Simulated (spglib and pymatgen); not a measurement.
Fe$_{3}$(PO$_{5}$)$_{2}$: monoclinic, a = 7.4805 Å, b = 7.4074 Å, c = 7.3889 Å, α = 90.00°, β = 118.96°, γ = 90.00°.

Task: Compute d for (0 2 -1) and (-1 3 2) and their interplanar angle.

Result: d(0 2 -1) = 3.214 Å, d(-1 3 2) = 2.053 Å, angle between normals 61.2°; both lie in the zone [712].

Task: Compute d for (331) and (132) and their interplanar angle.

Result: d(331) = 1.464 Å, d(132) = 1.744 Å, angle between normals 22.5°; both lie in the zone [3 -5 6].

Task: Compute d for (-1 3 2) and (122) and their interplanar angle.

Result: d(-1 3 2) = 2.053 Å, d(122) = 2.051 Å, angle between normals 40.1°; both lie in the zone [2 4 -5].

Structure: Materials Project mp-1194229, relaxed with DFT. Worked out with spglib and pymatgen to 0.01 Å.
